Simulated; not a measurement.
# By hand: formation energy of Co3W (P6₃/mmc) from the elements

Subject: the formation energy of Co3W (P6₃/mmc) from the elements. Reaction: W (bcc) + 3 Co (hcp) → Co3W (P6₃/mmc). A negative value means that the right-hand side lies lower. The value is per atom of the solid.

Co3W (P6₃/mmc), 8 atoms in the cell; this is a cell whose start was taken from, or built on, an entry of a structure database, and that this text hasn't matched to a measured one; spin state with PBE: parallel moments, net moment 1.1 μB a cell. Conventional cell: a = b = 5.107 Å, c = 4.096 Å, α = β = 90.00°, γ = 120.00°.

Co (hcp, P6₃/mmc), 2 atoms in the cell; spin state with PBE: parallel moments, net moment 3.2 μB a cell.

Setting: static, neutral cells (PAW) whose structures rest at the PBE level. The program runs with its PAW set soft_1. A dispersion term (D3(BJ), or D4 for r2SCAN) was computed beside these levels and is taken off wherever the name lacks it. Space groups of crystals are read within 0.01 Å. The runs are scalar-relativistic, without spin-orbit coupling. Spin states are those reached from the starting moments, not proven ground states. Small moments in a metal shrink under a smearing of 0.1 eV, so the spin state is less sure. Where moments are parallel, another order may lie lower.

Total energies of the cells in eV, at zero smearing width. They compare only within one column; the weights balance every element.

```csv
cell,atoms,weight,PBE
Co3W (P6₃/mmc),8,+1,-51529.49174
W (bcc),1,−2,-10385.92113
Co (hcp),2,−3,-10252.31499
```

PBE: (-51529.49174) − 2 × (-10385.92113) − 3 × (-10252.31499) = -0.705 eV; dividing by 8 atoms gives -0.09 eV/atom.

What follows from the PBE value: A formula unit of Co3W has 4 atoms, so it forms with -0.0881 × 4 = -0.352 eV, or -34.0 kJ/mol at 96.485 kJ/mol per eV.
